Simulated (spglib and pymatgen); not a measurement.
## PrCr$_{2}$Si$_{2}$C in P4/mmm

Space group P4/mmm (No. 123); a = b = 4.016 Å, c = 5.406 Å, α = β = γ = 90.00°

```tsv
atom	site	symmetry	x	y	z
Pr	1a	4/mmm	0.0000	0.0000	0.0000
Cr	2e	mmm.	0.0000	0.5000	0.5000
Si	2h	4mm	0.5000	0.5000	0.2355
C	1b	4/mmm	0.0000	0.0000	0.5000
```

Question: Describe the stacking of atomic layers parallel to (001) and the surface mesh of an ideal cut.

Answer: Surface mesh 4.016 Å × 4.016 Å, angle 90.0°, area 16.13 Å². The stacking repeats (up to a lateral shift) every 5.406 Å. Layers (atoms within 0.1 Å grouped), per mesh:

| layer | height (Å) | atoms | gap to next (Å) |
|---|---|---|---|
| 1 | 0.00 | C Cr2 | 1.43 |
| 2 | 1.43 | Si | 1.27 |
| 3 | 2.70 | Pr | 1.27 |
| 4 | 3.98 | Si | 1.43 |

Structure: Materials Project mp-21402, relaxed with DFT. (spglib and pymatgen; tolerance 0.01 Å.)
